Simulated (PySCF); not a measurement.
Gas-phase reaction: BF3.NH3 + 3 BH2 ⇌ B + NH3 + 3 BH2F

Method: PySCF energies (xtb for GFN2) plus ideal-gas RRHO corrections (1 bar). S°(298 K) at PBE0/def2-TZVP differs from the NASA 1993 table for BH2 (+14 J/mol/K); whether the harmonic model or the table's entry is off was not settled. † marks an energy on the PBE0/def2-TZVP geometry and frequencies; other levels use their own. MP2 and CCSD(T) freeze the core. 6-31G* has spherical d functions here. Open shells (unrestricted): BH2 (multiplicity 2), B (multiplicity 2, electronic degeneracy 6); the rest are closed-shell singlets. GFN2 has no spin-polarisation term. Spin-orbit splitting is ignored; it lowers the true energy and changes the entropy of B. B3LYP is the form with VWN-RPA correlation. Adducts (BF3.NH3) have no counterpoise correction, and HF, PBE, BLYP, B3LYP and PBE0 lack dispersion. BF3.NH3, BH2F: computed as isolated molecules; such fragments, hydroxides, amides, oligomers or adducts are transient or little studied in the gas. MP2 isn't extrapolated to the basis-set limit; its ΔH°(298 K) is -55.2 kJ in def2-SVP and -83.1 kJ in def2-TZVPP. CCSD(T) isn't extrapolated to the basis-set limit; its ΔH°(298 K) is -88.0 kJ in def2-SVP and -106.9 kJ in def2-TZVPP. The harmonic model lacks anharmonicity and excited electronic states, which grow with temperature; levels with a mode under 35 cm⁻¹ are left out. Internal rotation in BF3.NH3 is treated as a harmonic vibration of one conformer, which makes the entropy rough.

```
level              ΔE electronic, kJ  ΔH°(298 K), kJ  ΔS°(298 K), J/K  ΔG°(600 K), kJ
-----------------  -----------------  --------------  ---------------  --------------
B3LYP/6-31G*                    -110             -92              129            -167
BLYP/def2-TZVP†                 -136            -120              131            -196
CCSD(T)/def2-SVP†               -104             -88              131            -164
GFN2-xTB                         -63             -46              121            -116
HF/6-31G*                        -27              -9              132             -86
MP2/def2-SVP†                    -71             -55              131            -131
PBE/def2-SVP                     -74             -58              124            -129
PBE/def2-TZVP†                   -96             -80              131            -156
PBE0/def2-QZVP†                  -84             -68              131            -144
PBE0/def2-SVP†                   -53             -37              131            -113
PBE0/def2-TZVP                   -79             -63              131            -138
```
ΔH° is lowest at BLYP/def2-TZVP† and highest at HF/6-31G*. No reference value is set beside these.
